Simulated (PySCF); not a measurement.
C₃H₄O₂, SMILES C(=C/O)/C=O. Atoms are numbered in the order given.

```xyz
9

O     -0.8888    -1.2670     0.0000
C      0.3442    -1.2368     0.0000
C      1.1070    -0.0093     0.0000
C      0.4309     1.1791     0.0000
O     -0.8766     1.2838     0.0000
H      0.9086    -2.1964     0.0000
H      2.1974    -0.0275     0.0000
H      0.9520     2.1457     0.0000
H     -1.2276     0.3459     0.0000
```

The structure is a stationary point at ωB97X-D3(BJ)/def2-SVP. Other conformers were not sampled.

Two levels are set side by side: PBE/pcSseg-1 (PySCF) and B3LYP/pcSseg-1 (PySCF). GIAO shifts against H2O (¹⁷O), TMS (¹H), TMS (¹³C) at the same level; non-relativistic, no solvent, atoms listed together averaged. Differences are taken from unrounded values.

```csv
quantity,B3LYP
δ(¹⁷O) of O1 (ppm),530.7
δ(¹³C) of C2 (ppm),200.3
δ(¹³C) of C3 (ppm),109.7
δ(¹³C) of C4 (ppm),180.1
δ(¹⁷O) of O5 (ppm),194.2
δ(¹H) of H6 (ppm),9.58
δ(¹H) of H7 (ppm),5.61
δ(¹H) of H8 (ppm),7.62
δ(¹H) of H9 (ppm),14.85
```

What does PBE give, and how far is it from B3LYP? (An estimate is asked for; the answer gives what the named calculation found.)


| quantity | PBE | PBE minus B3LYP |
|---|---|---|
| δ(¹⁷O) of O1 (ppm) | 520.9 | -9.8 |
| δ(¹³C) of C2 (ppm) | 194.7 | -5.6 |
| δ(¹³C) of C3 (ppm) | 110.0 | 0.3 |
| δ(¹³C) of C4 (ppm) | 174.7 | -5.4 |
| δ(¹⁷O) of O5 (ppm) | 203.5 | 9.3 |
| δ(¹H) of H6 (ppm) | 9.68 | 0.10 |
| δ(¹H) of H7 (ppm) | 5.66 | 0.05 |
| δ(¹H) of H8 (ppm) | 7.59 | -0.02 |
| δ(¹H) of H9 (ppm) | 14.97 | 0.12 |

Rough cost on one machine, each run with all the roots and properties that it gave: B3LYP against PBE within a factor of 2.
